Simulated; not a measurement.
**A hypothetical structure for FeMoF6**

Starting from a made-up structure for FeMoF6, the aim is the relaxed cell, its shortest contacts and, where a second run follows, its electronic structure.

Program: an electronic-structure code. Level of theory: DFT, PBEsol, plane-wave PAW, files of the set soft_1, scalar-relativistic, ferromagnetic start, cell and ions relaxed at zero pressure; PAW set soft_1. Results are calculated unless marked as measured.

### Step 1. Set-up

Symmetry: R-3, No. 148, trigonal system. The conventional cell has a = 5.155 Å, b = 5.155 Å, c = 13.761 Å, α = 90.00°, β = 90.00°, γ = 120.00°. Mo has 6 F at 1.95 Å nearest. Nearest to Fe lie 6 F at 2.31 Å. F has 1 Mo at 1.95 Å and 1 Fe at 2.31 Å nearest. Farther neighbours and most contacts between anions are not listed.

Structure file:

```cif
data_structure
_symmetry_space_group_name_H-M 'R-3:H'
_symmetry_Int_Tables_number 148
_cell_length_a 5.1550
_cell_length_b 5.1550
_cell_length_c 13.7610
_cell_angle_alpha 90.000
_cell_angle_beta 90.000
_cell_angle_gamma 120.000
_cell_volume 316.69
loop_
_atom_site_label
_atom_site_type_symbol
_atom_site_symmetry_multiplicity
_atom_site_Wyckoff_symbol
_atom_site_fract_x
_atom_site_fract_y
_atom_site_fract_z
_atom_site_occupancy
Mo1 Mo 3 a 0.00000 0.00000 0.00000 1
Fe1 Fe 3 b 0.33333 0.66667 0.16667 1
F1 F 18 f 0.32917 0.27663 0.08283 1
```

### Step 2. Relaxing cell and atoms

The guess takes its coordinates from another compound and its volume from a rule, so the cell and any free coordinates are relaxed together.

The input, input.yaml:

```yaml
crystal:
  lattice:
    - [2.5775, 1.488120319, 4.587]
    - [-2.5775, 1.488120319, 4.587]
    - [0.0, -2.976240638, 4.587]
  atoms:
    - { symbol: Mo, position: [0.0, 0.0, 0.0], spin: 1.0 }
    - { symbol: Fe, position: [0.5, 0.5, 0.5], spin: 3.0 }
    - { symbol: F, position: [0.1938, 0.9697, 0.588] }
    - { symbol: F, position: [0.9697, 0.588, 0.1938] }
    - { symbol: F, position: [0.588, 0.1938, 0.9697] }
    - { symbol: F, position: [0.8062, 0.0303, 0.412] }
    - { symbol: F, position: [0.0303, 0.412, 0.8062] }
    - { symbol: F, position: [0.412, 0.8062, 0.0303] }
magnetization:
  spin_polarized: true
kpoints:
  mp_grid: { grid: [6, 6, 6] }
scf:
  occupations: { method: fermi_dirac, width: 0.05 }
hamiltonian:
  xc: pbesol
  pseudopotentials: { kind: paw, paw: { folder: soft_1 }, xc_functional: pbe }
relax:
  f_tol: 0.015
  max_steps: 70
  cell: {}
output:
  forces: true
  stress: true
```

On the command line:

```console
> dft run input.yaml --threads 4 --pin off --max-ram 10240MiB --backend cpu --events-out ev --progress --plain --runs-dir out
```

Numbers of over 12 decimals in the logs are rounded to 6 here.

Log:

```text
Engine: dft, aarch64-unknown-linux-gnu
Pseudopotentials: kind: paw
Pseudopotential: Mo, paw, valence charge 14, recommended cutoff 420 eV (normal), soft_1/Mo.paw
Pseudopotential: Fe, paw, valence charge 16, recommended cutoff 420 eV (normal), soft_1/Fe.paw
Pseudopotential: F, paw, valence charge 7, recommended cutoff 420 eV (normal), soft_1/F.paw
Functional definition: PBEsol
  exchange = pbesol_x
  correlation = pbesol_c
Crystal: 8 atoms, lattice volume = 105.564 Å³
Basis set: ecut = 420 eV, 2079 PW (Γ), exchange–correlation on 80×80×80 points (8 copies of the dense FFT grid, shifted against one another)
Bands: 46, of which v1, the nominal top of the filled ones, is band 36 counted from 1 (35 counted from 0)
Symmetry: 6 space group operations
Space group: R-3 (ITA 148), of the structure as read, at distance tolerance 4.7e-5 Å
Magnetic group: BNS 148.17 (UNI 1247), of the structure as read, at distance tolerance 4.7e-5 Å
k-points: 40 of 216
Non-local potential: Mo, projectors of the file, l = 0: 3, l = 1: 2, l = 2: 2, l = 3: 1
Non-local potential: Fe, projectors of the file, l = 0: 3, l = 1: 2, l = 2: 3, l = 3: 1
Non-local potential: F, projectors of the file, l = 0: 2, l = 1: 2, l = 2: 1
PAW form: soft (Blöchl's): semilocal exchange-correlation on the pseudo side does not see the compensation charge
PAW frozen core: Mo, regenerated for the run's functional, and the local potential with it (the file was generated under x = pbe(κ = 0.804, μ = 0.219515), c = pbe(β = 0.066725))
PAW frozen core: Fe, regenerated for the run's functional, and the local potential with it (the file was generated under x = pbe(κ = 0.804, μ = 0.219515), c = pbe(β = 0.066725))
PAW frozen core: F, regenerated for the run's functional, and the local potential with it (the file was generated under x = pbe(κ = 0.804, μ = 0.219515), c = pbe(β = 0.066725))
PAW one-centre angular grid: Mo, 590 points (default); XC on 64 Gauss nodes
PAW one-centre angular grid: Fe, 590 points (default); XC on 64 Gauss nodes
PAW one-centre angular grid: F, 110 points (default); XC on 64 Gauss nodes
Initial density: superposition of atomic densities (chi_scale 0.1, normalization cell, long waves kept (reshape's long-wave potential 0.05 eV rms))
Starting moments: Σ|m| = 4 μB on 2 of 8 sites
Initial wavefunctions: pseudopotential atomic-orbital guess
Functional: x = pbesol(κ = 0.804, μ = 0.123457), c = pbesol(β = 0.046)
SCF iter   1: F=—  HF=-14156.326846 eV  |F-HF|=—  |Δ(HF+E_count)|=         —  Δρ=1.88e-1 (↑1.25e-1 ↓1.88e-1)  dr2=1.08e2  dr2_m=1.56e0  M=2.000 μB ∫|m|=2.306 μB  β_m=0.30  ethr=3.10e-3  ⟨swp⟩=6.1  Hψ=14037  notcnv=0
Mixer restart at iter 1: flushing history
preconditioner: auto → Resta (q_TF=auto, 2.560 Å⁻¹)  ε∞=6.6  [insulator: Δε(μ)=0.445 eV  Ē_g=11.453 eV  σ=0.050 eV  W_gap=0.97  n_scr=26 (ndim 8)  ℏωp=27.0 eV  f_vac=0.047  D(μ)=0.22/eV (n_scr^D=0)  ε∞_Penn≈6.6]
spin=Collinear: Resta preconditioning applied to the charge; magnetization (m = ρ↑ − ρ↓) channel mixes plain (no charge-response kernel on spin).
SCF iter   2: F=—  HF=-14148.881651 eV  |F-HF|=—  |Δ(HF+E_count)|=    7.45e0  Δρ=3.87e-2 (↑3.87e-2 ↓3.12e-2)  dr2=7.48e0  dr2_m=1.81e-1  M=3.593 μB ∫|m|=3.608 μB  β_m=0.32  ethr=3.10e-3  ⟨swp⟩=3.2  Hψ=8777  notcnv=0  defer=215
preconditioner: auto → Kerker (q_TF=auto, 2.560 Å⁻¹)  [metal: Δε(μ)=0.004 eV  Ē_g=12.286 eV  σ=0.050 eV  W_gap=0.02  n_scr=26 (ndim 8)  ℏωp=27.0 eV  f_vac=0.047  D(μ)=16.37/eV (n_scr^D=276)]
spin=Collinear: Kerker preconditioning applied to the charge; magnetization (m = ρ↑ − ρ↓) channel mixes plain (no charge-response kernel on spin).
SCF iter   3: F=—  HF=-14147.943693 eV  |F-HF|=—  |Δ(HF+E_count)|=   9.38e-1  Δρ=2.72e-2 (↑2.72e-2 ↓1.98e-2)  dr2=2.58e0  dr2_m=1.74e-1  M=3.889 μB ∫|m|=3.897 μB  β_m=0.54  ethr=3.10e-3  ⟨swp⟩=3.2  Hψ=5433  notcnv=0  defer=135
SCF iter   4: F=—  HF=-14147.229331 eV  |F-HF|=—  |Δ(HF+E_count)|=   7.14e-1  Δρ=3.08e-2 (↑1.31e-2 ↓3.08e-2)  dr2=7.74e-1  dr2_m=2.80e-1  M=4.635 μB ∫|m|=4.718 μB  β_m=0.77  ethr=3.10e-3  ⟨swp⟩=3.0  Hψ=5352  notcnv=0  defer=142
SCF iter   5: F=—  HF=-14148.008793 eV  |F-HF|=—  |Δ(HF+E_count)|=   7.79e-1  Δρ=2.22e-2 (↑1.44e-2 ↓2.22e-2)  dr2=6.63e-1  dr2_m=1.51e-1  M=5.063 μB ∫|m|=5.176 μB  β_m=0.83  ethr=1.07e-3  ⟨swp⟩=3.1  Hψ=7728  notcnv=0  defer=135
SCF iter   6: F=—  HF=-14148.049477 eV  |F-HF|=—  |Δ(HF+E_count)|=   4.07e-2  Δρ=6.62e-3 (↑3.17e-3 ↓6.62e-3)  dr2=2.03e-2  dr2_m=1.63e-2  M=5.313 μB ∫|m|=5.378 μB  β_m=0.85  ethr=9.20e-4  ⟨swp⟩=3.1  Hψ=6463  notcnv=0  defer=135
SCF iter   7: F=—  HF=-14148.212119 eV  |F-HF|=—  |Δ(HF+E_count)|=         —  Δρ=1.75e-2 (↑7.88e-3 ↓1.75e-2)  dr2=6.47e-2  dr2_m=1.19e-1  M=5.561 μB ∫|m|=5.582 μB  β_m=1.00  ethr=2.82e-5  ⟨swp⟩=2.0  Hψ=7710  notcnv=0  defer=138
Mixer restart at iter 7: flushing history
SCF iter   8: F=—  HF=-14148.166520 eV  |F-HF|=—  |Δ(HF+E_count)|=   4.56e-2  Δρ=4.76e-3 (↑2.19e-3 ↓4.76e-3)  dr2=1.49e-2  dr2_m=5.31e-3  M=5.558 μB ∫|m|=5.586 μB  β_m=0.85  ethr=6.94e-5  ⟨swp⟩=2.0  Hψ=7226  notcnv=0  defer=138
SCF iter   9: F=—  HF=-14148.172694 eV  |F-HF|=—  |Δ(HF+E_count)|=   6.17e-3  Δρ=3.90e-3 (↑2.12e-3 ↓3.90e-3)  dr2=2.11e-2  dr2_m=3.60e-3  M=5.628 μB ∫|m|=5.658 μB  β_m=0.92  ethr=2.06e-5  ⟨swp⟩=2.0  Hψ=7828  notcnv=0  defer=169
SCF iter  10: F=—  HF=-14148.177203 eV  |F-HF|=—  |Δ(HF+E_count)|=   4.51e-3  Δρ=4.74e-3 (↑3.03e-3 ↓4.74e-3)  dr2=3.92e-2  dr2_m=3.35e-3  M=5.508 μB ∫|m|=5.542 μB  β_m=0.65  ethr=2.06e-5  ⟨swp⟩=2.0  Hψ=7191  notcnv=0  defer=169
SCF iter  11: F=—  HF=-14148.174150 eV  |F-HF|=—  |Δ(HF+E_count)|=   3.05e-3  Δρ=1.07e-3 (↑8.29e-4 ↓1.07e-3)  dr2=1.87e-3  dr2_m=4.05e-4  M=5.567 μB ∫|m|=5.601 μB  β_m=0.86  ethr=2.06e-5  ⟨swp⟩=2.0  Hψ=7817  notcnv=0  defer=169
SCF iter  12: F=—  HF=-14148.174499 eV  |F-HF|=—  |Δ(HF+E_count)|=   3.50e-4  Δρ=4.09e-4 (↑3.81e-4 ↓4.09e-4)  dr2=4.77e-4  dr2_m=2.42e-5  M=5.569 μB ∫|m|=5.602 μB  β_m=0.79  ethr=2.59e-6  ⟨swp⟩=2.5  Hψ=6506  notcnv=0  defer=169
SCF iter  13: F=—  HF=-14148.174407 eV  |F-HF|=—  |Δ(HF+E_count)|=   9.19e-5  Δρ=3.57e-4 (↑2.00e-4 ↓3.57e-4)  dr2=1.52e-4  dr2_m=4.71e-5  M=5.579 μB ∫|m|=5.612 μB  β_m=0.90  ethr=6.63e-7  ⟨swp⟩=2.0  Hψ=6474  notcnv=0  defer=169
SCF iter  14: F=—  HF=-14148.174468 eV  |F-HF|=—  |Δ(HF+E_count)|=   6.01e-5  Δρ=3.33e-4 (↑1.65e-4 ↓3.33e-4)  dr2=2.03e-4  dr2_m=2.69e-5  M=5.584 μB ∫|m|=5.617 μB  β_m=0.95  ethr=2.11e-7  ⟨swp⟩=2.0  Hψ=3800  notcnv=0  defer=169
[...]
preconditioner: auto → Resta (q_TF=auto, 2.537 Å⁻¹)  ε∞=4.6  [insulator: Δε(μ)=0.225 eV  Ē_g=13.835 eV  σ=0.050 eV  W_gap=0.80  n_scr=26 (ndim 8)  ℏωp=26.3 eV  f_vac=0.240  D(μ)=1.53/eV (n_scr^D=8)  ε∞_Penn≈4.6]
spin=Collinear: Resta preconditioning applied to the charge; magnetization (m = ρ↑ − ρ↓) channel mixes plain (no charge-response kernel on spin).
SCF iter   2: F=—  HF=-14150.247338 eV  |F-HF|=—  |Δ(HF+E_count)|=   1.23e-4  Δρ=2.88e-5 (↑2.68e-5 ↓2.88e-5)  dr2=9.31e-7  dr2_m=3.55e-8  M=2.000 μB ∫|m|=6.159 μB  β_m=0.54  ethr=6.81e-9  ⟨swp⟩=2.0  Hψ=5926  notcnv=0
SCF iter   3: F=—  HF=-14152.158789 eV  |F-HF|=—  |Δ(HF+E_count)|=         —  Δρ=7.23e-2 (↑7.11e-2 ↓7.23e-2)  dr2=1.03e-2  dr2_m=5.24e0  M=6.131 μB ∫|m|=6.131 μB  β_m=1.00  ethr=1.29e-9  ⟨swp⟩=2.6  Hψ=6037  notcnv=0
Mixer restart at iter 3: flushing history
SCF iter   4: F=—  HF=-14149.701558 eV  |F-HF|=—  |Δ(HF+E_count)|=         —  Δρ=6.37e-3 (↑6.37e-3 ↓5.72e-3)  dr2=6.58e-3  dr2_m=3.44e-2  M=6.374 μB ∫|m|=6.382 μB  β_m=0.54  ethr=6.94e-5  ⟨swp⟩=4.3  Hψ=10756  notcnv=0
Mixer restart at iter 4: flushing history
SCF iter   5: F=—  HF=-14149.707470 eV  |F-HF|=—  |Δ(HF+E_count)|=   5.91e-3  Δρ=3.42e-3 (↑3.42e-3 ↓3.09e-3)  dr2=4.62e-4  dr2_m=1.05e-2  M=6.401 μB ∫|m|=6.411 μB  β_m=0.75  ethr=9.13e-6  ⟨swp⟩=2.0  Hψ=7672  notcnv=0  defer=71
SCF iter   6: F=—  HF=-14149.711519 eV  |F-HF|=—  |Δ(HF+E_count)|=         —  Δρ=1.56e-3 (↑1.39e-3 ↓1.56e-3)  dr2=4.43e-3  dr2_m=8.99e-4  M=6.456 μB ∫|m|=6.467 μB  ethr=6.42e-7  ⟨swp⟩=2.5  Hψ=7568  notcnv=0  defer=115
Mixer restart at iter 6: flushing history
SCF iter   7: F=—  HF=-14150.247352 eV  |F-HF|=—  |Δ(HF+E_count)|=         —  Δρ=1.51e-5 (↑1.24e-5 ↓1.51e-5)  dr2=1.24e-7  dr2_m=2.16e-8  M=2.000 μB ∫|m|=6.160 μB  β_m=0.75  ethr=1.29e-9  ⟨swp⟩=4.0  Hψ=10262  notcnv=0
SCF iter   8: F=—  HF=-14150.247356 eV  |F-HF|=—  |Δ(HF+E_count)|=   3.30e-6  Δρ=5.99e-6 (↑5.99e-6 ↓5.32e-6)  dr2=4.64e-8  dr2_m=1.39e-8  M=2.000 μB ∫|m|=6.160 μB  β_m=0.83  ethr=1.72e-10  ⟨swp⟩=2.0  Hψ=7312  notcnv=0
SCF iter   9: F=—  HF=-14150.247356 eV  |F-HF|=—  |Δ(HF+E_count)|=   2.76e-7  Δρ=6.16e-6 (↑1.87e-6 ↓6.16e-6)  dr2=7.01e-8  dr2_m=6.87e-9  M=2.000 μB ∫|m|=6.160 μB  β_m=0.91  ethr=6.44e-11  ⟨swp⟩=2.0  Hψ=6668  notcnv=0
SCF iter  10: F=—  HF=-14150.247356 eV  |F-HF|=—  |Δ(HF+E_count)|=   4.15e-8  Δρ=2.28e-6 (↑2.28e-6 ↓2.28e-6)  dr2=1.40e-8  dr2_m=2.42e-9  M=2.000 μB ∫|m|=6.160 μB  β_m=0.96  ethr=6.44e-11  ⟨swp⟩=2.0  Hψ=6672  notcnv=0
SCF iter  11: F=—  HF=-14150.247356 eV  |F-HF|=—  |Δ(HF+E_count)|=   2.39e-9  Δρ=1.32e-6 (↑1.28e-6 ↓1.32e-6)  dr2=4.92e-9  dr2_m=1.78e-11  M=2.000 μB ∫|m|=6.160 μB  β_m=0.84  ethr=1.95e-11  ⟨swp⟩=2.0  Hψ=6515  notcnv=0
SCF iter  12: F=—  HF=-14150.247356 eV  |F-HF|=—  |Δ(HF+E_count)|=   2.85e-7  Δρ=1.01e-6 (↑3.04e-7 ↓1.01e-6)  dr2=1.64e-9  dr2_m=1.66e-10  M=2.000 μB ∫|m|=6.160 μB  β_m=0.92  ethr=6.84e-12  ⟨swp⟩=2.0  Hψ=6672  notcnv=0
SCF iter  13: F=—  HF=-14150.247356 eV  |F-HF|=—  |Δ(HF+E_count)|=   2.56e-9  Δρ=1.33e-7 (↑6.02e-8 ↓1.33e-7)  dr2=3.89e-11  dr2_m=2.24e-12  M=2.000 μB ∫|m|=6.160 μB  β_m=0.96  ethr=2.28e-12  ⟨swp⟩=2.0  Hψ=6672  notcnv=0
SCF iter  14: F=—  HF=-14150.247356 eV  |F-HF|=—  |Δ(HF+E_count)|=  7.82e-11  Δρ=3.12e-8 (↑1.71e-8 ↓3.12e-8)  dr2=3.09e-12  dr2_m=2.86e-13  M=2.000 μB ∫|m|=6.160 μB  β_m=0.98  ethr=1.00e-12  ⟨swp⟩=2.0  Hψ=3995  notcnv=0
SCF iter  15: F=—  HF=-14150.247356 eV  |F-HF|=—  |Δ(HF+E_count)|=  3.64e-12  Δρ=2.48e-7 (↑7.03e-9 ↓2.48e-7)  dr2=1.07e-10  dr2_m=1.52e-11  M=2.000 μB ∫|m|=6.160 μB  β_m=0.95  ethr=1.00e-12  ⟨swp⟩=1.0  Hψ=3680  notcnv=0
SCF iter  16: F=-14150.247356 eV  HF=-14150.247356 eV  |F-HF|=1.82e-12  |Δ(HF+E_count)|=  3.64e-12  Δρ=6.48e-8 (↑3.42e-9 ↓6.48e-8)  dr2=6.79e-12  dr2_m=1.08e-12  M=2.000 μB ∫|m|=6.160 μB  ethr=1.00e-12  ⟨swp⟩=2.0  Hψ=8845  notcnv=0
the starting moments were not kept: 1 of 2 ended reversed and 1 kept their direction, counting a site from 0.1 μB. The largest reversed, site 0 (counted from 0, in the order of the report's site_moments_mub), started with +1.0 μB and closes at -1.2e0 μB in its sphere.
SCF 12 converged in 16 iterations: F = -14150.247356 eV  dr2 = 6.79e-12
relax step  12: F+E_penalty+E_count = -14150.24735639 eV  Δ(F+E_penalty+E_count) = -5.132e-3 eV  max|allowed force component| = 2.377e-3 eV/Å  Δτ_max = 0.0000 Å  P = +0.012 GPa  Ω = 111.289 Å³  stress off target by 3.23e-2 GPa  SCF on the basis re-selected at this cell (its energy is not comparable with the rows above)  (16 SCF iters)
basis re-selected at this cell: Δ(F+E_penalty+E_count) = -5.132e-3 eV, ΔP = +0.038 GPa vs the last step (what re-selecting the basis moved, of the pressure what is left beyond the Pulay correction that the steps carried, after the strain that the cell walked since its last selection, with what the two solves' SCF thresholds leave and, on support functions, any second-order correction that the steps lacked; it is no m [...]
SCF converged after 16 iterations
Magnetization: 2.0000 μB (37.0000 up, 35.0000 down)
Absolute magnetization: 6.1650 μB (∫|ρ↑−ρ↓|, with the PAW one-centre terms)
Spin contamination: 2.1323 ħ² per cell (⟨S²⟩ above its minimum at these occupations)
Per-site moments (μB) at R_I (Å): [(-1.201723, 0.814600), (3.546654, 0.819943), (0.024883, 0.814600), (0.024883, 0.814600), (0.024883, 0.814600), (0.024883, 0.814600), (0.024883, 0.814600), (0.024883, 0.814600)]
Free energy (F): -14150.247356 eV
Harris-Foulkes:  -14150.247356 eV  (|F-HF|=1.82e-12)
Internal energy: -14150.230164 eV  (E = F + TS)
E sigma→0 (E₀):  -14150.238760 eV
Entropy (-TS):   -0.017192 eV (-2.149 meV/atom)
Fermi energy:    6.000962 eV
--- Per-component energies (eV) ---
  E_band       = -949.718685
  E_kinetic    = 1916.706954
  E_local      = -8951.043634  (includes V_loc(G=0)·N_el)
  E_nonlocal   = 975.821524
  E_hartree    = 3481.746275
  E_xc         = -730.716465
  E_vxc        = -935.597464  (∫ρ·V_xc dr)
  E_paw        = -5694.311212  (= ΣΔE_a)
  E_vpaw       = -919.101411  (= ΣTr[D̂ρ^β])
  E_aug_tail   = 0.002890  (compensation charges beyond the density's cutoff)
  E_ewald      = -5149.079655
  E_core_change = 0.643158  (= ΣΔE_core)
  E_smearing   = -0.017192  (= −TS)
  E_closure    = -0.000000  (closes the sum)
  Σ components = -14150.247356   (vs F -14150.247356, Δ=0.00e0)
--- Forces (eV/Å), atoms counted from 1 ---
  atom   1  Mo     0.00000000     0.00000000    -0.00000000
  atom   2  Fe     0.00000000     0.00000000    -0.00000000
  atom   3  F     -0.00087854    -0.00223797    -0.00074112
  atom   4  F     -0.00149887     0.00187982    -0.00074112
  atom   5  F      0.00237741     0.00035815    -0.00074112
  atom   6  F      0.00087854     0.00223797     0.00074112
  atom   7  F      0.00149887    -0.00187982     0.00074112
  atom   8  F     -0.00237741    -0.00035815     0.00074112
  max |Σ_I F_I| component: 4.34e-19 eV/Å
--- Stress (GPa, compression-positive) ---
        0.032297       0.000000       0.000000
       -0.000000       0.032297      -0.000000
        0.000000      -0.000000      -0.027412
  P = ⅓ Tr σ = 0.0124 GPa (0.124 kbar)
--- Relaxed structure (10 steps of the walk, 10 accepted, 2 SCFs on fresh bases) ---
  F+E_penalty+E_count = -14150.24735639 eV   max|allowed force component| = 2.377e-3 eV/Å   (the final SCF, on the basis selected at the relaxed cell)
  cell:  # Å, volume = 111.2889 Å³
    - [2.640033, 1.524224, 4.609381]
    - [-2.640033, 1.524224, 4.609381]
    - [1.973984587028095e-18, -3.048447, 4.609381]
  atoms:
    - { symbol: Mo, position: [-3.3786576107089167e-19, 0, -4.400059440915002e-19] }
    - { symbol: Fe, position: [0.5, 0.5, 0.5] }
    - { symbol: F, position: [0.248163, 0.850097, 0.651744] }
    - { symbol: F, position: [0.850097, 0.651744, 0.248163] }
    - { symbol: F, position: [0.651744, 0.248163, 0.850097] }
    - { symbol: F, position: [0.751837, 0.149903, 0.348256] }
    - { symbol: F, position: [0.149903, 0.348256, 0.751837] }
    - { symbol: F, position: [0.348256, 0.751837, 0.149903] }
```

Elapsed: 1.7 min, on 4 threads of Arm Neoverse V2, shared host; peak memory 0.78 GiB; 6.6 min of CPU time.

The steps of the relaxation:

| step | energy less that of the first step (eV) | largest force component (eV/Å) | pressure (GPa) | volume (Å³) |
| --- | --- | --- | --- | --- |
| 1 | 0.0000 | 1.0530 | -5.90 | 105.56 |
| 2 | -1.1170 | 0.8759 | -4.23 | 105.02 |
| 3 | -1.5928 | 0.5257 | 6.03 | 96.35 |
| 4 | -1.7326 | 0.2781 | -3.51 | 105.98 |
| 5 | -1.7887 | 0.1542 | 0.08 | 104.53 |
| 6 | -1.8065 | 0.0101 | 0.25 | 107.25 |
| 7 | -1.8069 | 0.0059 | 0.04 | 108.73 |
| 8 | -1.8059 | 0.0059 | 0.01 | 109.56 |
| 9* | -1.8205 | 0.0056 | 0.27 | 109.56 |
| 10 | -1.8188 | 0.0027 | 0.05 | 110.63 |
| 11 | -1.8171 | 0.0025 | -0.03 | 111.29 |
| 12* | -1.8222 | 0.0024 | 0.01 | 111.29 |

Relaxation steps marked * repeat the geometry before them on a plane-wave basis chosen anew for their cell, so energy and pressure can jump there.

The run keeps the 6 symmetry operations that it works with, so distortions that break them were not tested.

| conventional cell, symmetrised | before | after | change |
| --- | --- | --- | --- |
| a (Å) | 5.155 | 5.280 | +2.4 % |
| b (Å) | 5.155 | 5.280 | +2.4 % |
| c (Å) | 13.761 | 13.828 | +0.5 % |
| volume (Å³/atom) | 13.20 | 13.91 | +5.4 % |

The atoms that moved most (Å, as changes of fractional coordinates times the final cell):

| atom | dx | dy | dz | length |
| --- | --- | --- | --- | --- |
| F4 | -0.484 | -0.251 | -0.007 | 0.545 |
| F5 | 0.025 | 0.545 | -0.007 | 0.545 |
| F6 | -0.459 | 0.294 | 0.007 | 0.545 |
| F3 | 0.459 | -0.294 | -0.007 | 0.545 |
| F7 | 0.484 | 0.251 | 0.007 | 0.545 |
| F8 | -0.025 | -0.545 | 0.007 | 0.545 |

The relaxed structure:

```
Mo Fe F
1.0
     2.64003    1.52422    4.60938
    -2.64003    1.52422    4.60938
     0.00000   -3.04845    4.60938
Mo Fe F
1 1 6
Direct
  0.00000 0.00000 0.00000
  0.50000 0.50000 0.50000
  0.24816 0.85010 0.65174
  0.85010 0.65174 0.24816
  0.65174 0.24816 0.85010
  0.75184 0.14990 0.34826
  0.14990 0.34826 0.75184
  0.34826 0.75184 0.14990
```

Numbers from this step:

| Quantity | Value |
| --- | --- |
| free energy | -14150.2474 eV |
| energy at zero smearing | -14150.2388 eV |
| smearing term TS | 0.01719 eV |
| Fermi energy | 6.001 eV |
| gap by band count | 0.2250 eV |
| magnetization | 2.000 μB |
| absolute magnetization | 6.165 μB |
| site moments | -1.202, 3.547, 0.02488, 0.02488, 0.02488, 0.02488, 0.02488, 0.02488 μB |
| electrons | 72 |
| symmetry operations | 6 |
| pressure | 0.01239 GPa |

Site moment by atom:

| atom | site moment (μB) |
| --- | --- |
| Mo1 | -1.20 |
| Fe2 | 3.55 |
| F3 | 0.02 |
| F4 | 0.02 |
| F5 | 0.02 |
| F6 | 0.02 |
| F7 | 0.02 |
| F8 | 0.02 |

Shortest distances by pair of elements, guess and relaxed (not always the same contact):

| pair | guess (Å) | relaxed (Å) |
| --- | --- | --- |
| F–Mo | 1.947 | 1.975 |
| F–Fe | 2.309 | 1.988 |
| F–F | 2.581 | 2.778 |
| Fe–Mo | 3.757 | 3.822 |
| Mo–Mo | 5.155 | 5.280 |

The relaxation ends with a largest force component of 0.0024 eV/Å and a pressure of 0.01 GPa.

### Step 3. Results

| Item | Value |
| --- | --- |
| space group, relaxed | R-3 |
| conventional cell | a = 5.280, b = 5.280, c = 13.828 Å; α = 90.0°, β = 90.0°, γ = 120.0° |
| volume per atom | 13.91 Å³ (guess 13.20) |
| total moment | 2.00 μB in the cell of 8 atoms |

What this shows: FeMoF6 relaxes to R-3 with a = 5.280, b = 5.280 and c = 13.828 Å. The guessed volume was 5 % too small. The space group R-3 was held in the relaxation, so the end point is a stationary structure within it and may be a saddle against distortions or other arrangements. The input starts from parallel moments, and no other start was typed; the run left that order, and the end state is ferrimagnetic. Mesh and cutoff weren't tested. No dispersion term is used, so weakly bound directions may come out too long. Nothing here tests whether the compound is stable against decomposition.

[Logs are printed without paths, hosts, clocks, repeated set-up lines and the standing remarks that a program may print on its own settings, such as how far it seeks lower states.]

[Hosts, paths, dates, database ids (printed as entryN), source tags and the programs' standing remarks are cut or masked in the printed files.]
